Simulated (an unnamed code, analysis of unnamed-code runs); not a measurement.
# Moving an added electron between V sites in VP2O7 (P2_1)

Question: does an added electron stay on the V atom where it is started in VP2O7 (P2_1), and if so, how high is the barrier for a hop to another V site nearby? Model: a cell of 80 host atoms.

Calculated with the unnamed code; plane-wave PAW DFT, PBEsol+U; relaxation of all atoms of a supercell at fixed charge in a uniform background; PAW set soft_1.

## (1) The structure

The cell holds 80 atoms: 8 V, 16 P and 56 O. Its edges and angles: a = 12.316 Å, b = 10.774 Å, c = 12.316 Å, α = 131.2°, β = 99.6°, γ = 107.1°. It derives from VP2O7 (space group P2_1). Nearest the centre at fractional (0.614, 0.220, 0.107): O77 at 1.68 Å, O75 at 1.74 Å, O53 at 1.95 Å, O59 at 2.01 Å, P21 at 2.13 Å, P19 at 2.16 Å, V7 at 2.41 Å, V8 at 2.41 Å.

Hubbard terms: V d 4.5 eV. They were chosen, not fitted, to curb self-interaction in the shells named, the trial site's among them. The two sites are V7 and V8. The cell's shortest repeat is 9.6 Å. The host's moments were started ferromagnetic, high spin; both sites carry the same spin direction.

## (2) The cell without the carrier

The neutral cell is relaxed first, from small random displacements, so that bond lengths and moments with the carrier can be set beside those of a relaxed cell without it.

neutral.relax/input.yaml

```yaml
crystal:
  lattice:
    - [-6.69621876, 7.95125053, 6.60479662]
    - [2.93641329, -7.95125053, 6.65077796]
    - [6.69621876, 7.95125053, -6.60479662]
  atoms:
    - { symbol: V, position: [0.137301, 0.03015, 0.894459], spin: 1.0 }
    - { symbol: V, position: [0.137301, 0.53015, 0.394459], spin: 1.0 }
    - { symbol: V, position: [0.637301, 0.03015, 0.394459], spin: 1.0 }
    - { symbol: V, position: [0.637301, 0.53015, 0.894459], spin: 1.0 }
    - { symbol: V, position: [0.11431, 0.46985, 0.857151], spin: 1.0 }
    - { symbol: V, position: [0.11431, 0.96985, 0.357151], spin: 1.0 }
    - { symbol: V, position: [0.61431, 0.46985, 0.357151], spin: 1.0 }
    - { symbol: V, position: [0.61431, 0.96985, 0.857151], spin: 1.0 }
    - { symbol: P, position: [0.168602, 0.171088, 0.235954] }
    - { symbol: P, position: [0.168602, 0.671088, 0.735954] }
    - { symbol: P, position: [0.668602, 0.171088, 0.735954] }
    - { symbol: P, position: [0.668602, 0.671088, 0.235954] }
    - { symbol: P, position: [0.163737, 0.449239, 0.104453] }
    - { symbol: P, position: [0.163737, 0.949239, 0.604453] }
    - { symbol: P, position: [0.663737, 0.449239, 0.604453] }
    - { symbol: P, position: [0.663737, 0.949239, 0.104453] }
    - { symbol: P, position: [0.314866, 0.328912, 0.747514] }
    - { symbol: P, position: [0.314866, 0.828912, 0.247514] }
    - { symbol: P, position: [0.814866, 0.328912, 0.247514] }
    - { symbol: P, position: [0.814866, 0.828912, 0.747514] }
    - { symbol: P, position: [0.405214, 0.050761, 0.964498] }
    - { symbol: P, position: [0.405214, 0.550761, 0.464498] }
    - { symbol: P, position: [0.905214, 0.050761, 0.464498] }
    - { symbol: P, position: [0.905214, 0.550761, 0.964498] }
    - { symbol: O, position: [0.097496, 0.47416, 0.207098] }
    - { symbol: O, position: [0.097496, 0.97416, 0.707098] }
    - { symbol: O, position: [0.597496, 0.47416, 0.707098] }
    - { symbol: O, position: [0.597496, 0.97416, 0.207098] }
    - { symbol: O, position: [0.461388, 0.475514, 0.849704] }
    - { symbol: O, position: [0.461388, 0.975514, 0.349704] }
    - { symbol: O, position: [0.961388, 0.475514, 0.349704] }
    - { symbol: O, position: [0.961388, 0.975514, 0.849704] }
    - { symbol: O, position: [0.086776, 0.260593, 0.258884] }
    - { symbol: O, position: [0.086776, 0.760593, 0.758884] }
    - { symbol: O, position: [0.586776, 0.260593, 0.758884] }
    - { symbol: O, position: [0.586776, 0.760593, 0.258884] }
    - { symbol: O, position: [0.317033, 0.342007, 0.389202] }
    - { symbol: O, position: [0.317033, 0.842007, 0.889202] }
    - { symbol: O, position: [0.817033, 0.342007, 0.889202] }
    - { symbol: O, position: [0.817033, 0.842007, 0.389202] }
    - { symbol: O, position: [0.174497, 0.075743, 0.076056] }
    - { symbol: O, position: [0.174497, 0.575743, 0.576056] }
    - { symbol: O, position: [0.674497, 0.075743, 0.576056] }
    - { symbol: O, position: [0.674497, 0.575743, 0.076056] }
    - { symbol: O, position: [0.297195, 0.157993, 0.725026] }
    - { symbol: O, position: [0.297195, 0.657993, 0.225026] }
    - { symbol: O, position: [0.797195, 0.157993, 0.225026] }
    - { symbol: O, position: [0.797195, 0.657993, 0.725026] }
    - { symbol: O, position: [0.206236, 0.30725, 0.048825] }
    - { symbol: O, position: [0.206236, 0.80725, 0.548825] }
    - { symbol: O, position: [0.706236, 0.30725, 0.548825] }
    - { symbol: O, position: [0.706236, 0.80725, 0.048825] }
    - { symbol: O, position: [0.482938, 0.02584, 0.873335] }
    - { symbol: O, position: [0.482938, 0.52584, 0.373335] }
    - { symbol: O, position: [0.982938, 0.02584, 0.373335] }
    - { symbol: O, position: [0.982938, 0.52584, 0.873335] }
    - { symbol: O, position: [0.250313, 0.424257, 0.848754] }
    - { symbol: O, position: [0.250313, 0.924257, 0.348754] }
    - { symbol: O, position: [0.750313, 0.424257, 0.348754] }
    - { symbol: O, position: [0.750313, 0.924257, 0.848754] }
    - { symbol: O, position: [0.076995, 0.398891, 0.961242] }
    - { symbol: O, position: [0.076995, 0.898891, 0.461242] }
    - { symbol: O, position: [0.576995, 0.398891, 0.461242] }
    - { symbol: O, position: [0.576995, 0.898891, 0.961242] }
    - { symbol: O, position: [0.12419, 0.024486, 0.235873] }
    - { symbol: O, position: [0.12419, 0.524486, 0.735873] }
    - { symbol: O, position: [0.62419, 0.024486, 0.735873] }
    - { symbol: O, position: [0.62419, 0.524486, 0.235873] }
    - { symbol: O, position: [0.31235, 0.101109, 0.928104] }
    - { symbol: O, position: [0.31235, 0.601109, 0.428104] }
    - { symbol: O, position: [0.81235, 0.101109, 0.428104] }
    - { symbol: O, position: [0.81235, 0.601109, 0.928104] }
    - { symbol: O, position: [0.24829, 0.239407, 0.576183] }
    - { symbol: O, position: [0.24829, 0.739407, 0.076183] }
    - { symbol: O, position: [0.74829, 0.239407, 0.076183] }
    - { symbol: O, position: [0.74829, 0.739407, 0.576183] }
    - { symbol: O, position: [0.491575, 0.19275, 0.148987] }
    - { symbol: O, position: [0.491575, 0.69275, 0.648987] }
    - { symbol: O, position: [0.991575, 0.19275, 0.648987] }
    - { symbol: O, position: [0.991575, 0.69275, 0.148987] }
basis:
  ecutwfc: 420
  xc_grid: 2
hamiltonian:
  xc: pbesol
  hubbard:
    sites: [{ species: V, l: d, u_eff: 4.5 }]
    projectors: ortho-atomic
  pseudopotentials: { kind: paw, paw: { folder: soft_1 }, xc_functional: pbe }
kpoints:
  mp_grid: { grid: [1, 1, 1] }
magnetization:
  spin_polarized: true
  initial_magnetization: 8
  spin_locking: { lock_magnetization: hard }
scf:
  occupations: { method: fermi_dirac, width: 0.01 }
  max_iter: 120
  lower_state_search: "off"
output:
  forces: true
relax:
  f_tol: 0.02
  max_steps: 70
  random_displacement: { amplitude: 0.04, seed: 3754 }
checkpoint:
  write: "../neutral.relax.run"
  compress: false
  write_wavefunctions: true
  write_every: 100000
```

On the command line:

```
> dft run input.yaml --threads 32 --pin off --max-ram 84787MiB --backend cuda --events-out ev --progress --plain --runs-dir out --max-vram 78GiB
```

Numbers of over 12 decimals in the logs are rounded to 6 here.

The program printed:

```text
[... repeated set-up lines and file paths are left out, and long positions are rounded to six places ...]
Engine: dft, aarch64-unknown-linux-gnu
Pseudopotentials: kind: paw
Pseudopotential: V, paw, valence charge 13, recommended cutoff 420 eV (normal), soft_1/V.paw
Pseudopotential: P, paw, valence charge 5, recommended cutoff 420 eV (normal), soft_1/P.paw
Pseudopotential: O, paw, valence charge 6, recommended cutoff 420 eV (normal), soft_1/O.paw
Functional definition: PBEsol
  exchange = pbesol_x
  correlation = pbesol_c
[...]
Crystal: 80 atoms, lattice volume = 1016.639 Å³
Basis set: ecut = 420 eV, 19829 PW (Γ), exchange–correlation on 180×150×180 points (8 copies of the dense FFT grid, shifted against one another)
Bands: 344, of which v1, the nominal top of the filled ones, is band 260 counted from 1 (259 counted from 0)
Symmetry: 1 space group operations
k-points: 1
Non-local potential: V, projectors of the file, l = 0: 3, l = 1: 2, l = 2: 3, l = 3: 1
Non-local potential: P, projectors of the file, l = 0: 2, l = 1: 2, l = 2: 1
Non-local potential: O, projectors of the file, l = 0: 2, l = 1: 2, l = 2: 1
PAW form: soft (Blöchl's): semilocal exchange-correlation on the pseudo side does not see the compensation charge
PAW frozen core: V, regenerated for the run's functional, and the local potential with it (the file was generated under x = pbe(κ = 0.804, μ = 0.219515), c = pbe(β = 0.066725))
PAW frozen core: P, regenerated for the run's functional, and the local potential with it (the file was generated under x = pbe(κ = 0.804, μ = 0.219515), c = pbe(β = 0.066725))
[...]
Internal energy: -66340.514922 eV  (E = F + TS)
E sigma→0 (E₀):  -66340.514922 eV
Fermi energy:    4.277560 (↑ 4.277560, ↓ 4.607094) eV
--- Per-component energies (eV) ---
  E_band       = -4486.605438
  E_kinetic    = 13088.925510
  E_local      = -45147.992694  (includes V_loc(G=0)·N_el)
  E_nonlocal   = 4026.432923
  E_hartree    = 17500.356010
  E_xc         = -6052.000458
  E_vxc        = -7246.993246  (∫ρ·V_xc dr)
  E_hubbard    = 26.996159  (on-site DFT+U / exact-exchange correction)
  E_vhub       = 0.838552  (the Hubbard potential's part of the band-sum identity)
  E_paw        = -26257.207260  (= ΣΔE_a)
  E_vpaw       = -4208.593299  (= ΣTr[D̂ρ^β])
  E_aug_tail   = 0.053851  (compensation charges beyond the density's cutoff)
  E_ewald      = -23529.990057
  E_core_change = 3.911096  (= ΣΔE_core)
  E_smearing   = -0.000000  (= −TS)
  E_closure    = -0.000000  (closes the sum)
  Σ components = -66340.514922   (vs F -66340.514922, Δ=0.00e0)
--- Forces (eV/Å), atoms counted from 1 ---
  atom   1  V      0.00366105     0.00248094    -0.00147872
  atom   2  V     -0.00088228    -0.00356242    -0.00070635
  [... 4 atoms left out ...]
  [... 74 more lines of this table ...]
  max |Σ_I F_I| component: 8.69e-5 eV/Å
--- Band table (eV) ---
  k-point 0 ↑: bands = ["-62.2032", "-62.2032", "-62.2031", "-62.2031", "-62.2031", "-62.2025", "-62.2025", "-62.2023", "-36.3571", [... rest cut ...]
  k-point 0 ↓: bands = ["-61.1343", "-61.1343", "-61.1343", "-61.1342", "-61.1342", "-61.1337", "-61.1337", "-61.1334", "-35.8541", [... rest cut ...]
Occupation matrices written to <dir>
--- Relaxed structure (5 steps of the walk, 5 accepted, 0 SCFs on fresh bases) ---
  F+E_penalty+E_count = -66340.51492181 eV   max|allowed force component| = 7.692e-3 eV/Å
  atoms:
    - { symbol: V, position: [0.136707, 0.030157, 0.894335] }
    - { symbol: V, position: [0.136703, 0.530206, 0.394349] }
    [... 4 atoms left out ...]
  [... 74 more lines of this table ...]
[key lines of the parts left out:]
SCF converged after 15 iterations
Magnetization: 8.0000 μB (264.0000 up, 256.0000 down)
Free energy (F): -66340.514922 eV
```

The job ended after 11 s (1 × NVIDIA GB200 with 32 threads of Arm Neoverse V2, shared host; peak memory 1.7 GiB; 36 s of CPU time).

The largest displacement from an ideal site is 0.019 Å.

(Part 1 of 3 ends here.)

[Logs are printed without paths, hosts, clocks, repeated set-up lines and the standing remarks that a program may print on its own settings, such as how far it seeks lower states.]

[Hosts, paths, dates, database ids (printed as entryN), source tags and the programs' standing remarks are cut or masked in the printed files.]
